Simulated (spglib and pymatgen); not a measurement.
Space group I4/mmm (No. 139); a = b = 4.0304 Å, c = 9.9610 Å, α = β = γ = 90.00°

| atom | site | symmetry | x | y | z |
|---|---|---|---|---|---|
| La | 2a | 4/mmm | 0.0000 | 0.0000 | 0.0000 |
| Co | 4d | -4m2 | 0.0000 | 0.5000 | 0.2500 |
| Si | 4e | 4mm | 0.0000 | 0.0000 | 0.3563 |

Question: List all atoms of the conventional cell.

Answer: 10 atoms, in fractional coordinates:

| atom | x | y | z |
|---|---|---|---|
| La | 0.0000 | 0.0000 | 0.0000 |
| La | 0.5000 | 0.5000 | 0.5000 |
| Co | 0.0000 | 0.5000 | 0.2500 |
| Co | 0.0000 | 0.5000 | 0.7500 |
| Co | 0.5000 | 0.0000 | 0.2500 |
| Co | 0.5000 | 0.0000 | 0.7500 |
| Si | 0.0000 | 0.0000 | 0.3563 |
| Si | 0.0000 | 0.0000 | 0.6437 |
| Si | 0.5000 | 0.5000 | 0.1437 |
| Si | 0.5000 | 0.5000 | 0.8563 |

Structure: Materials Project mp-5526, relaxed with DFT. Analysis: spglib and pymatgen, 0.01 Å.
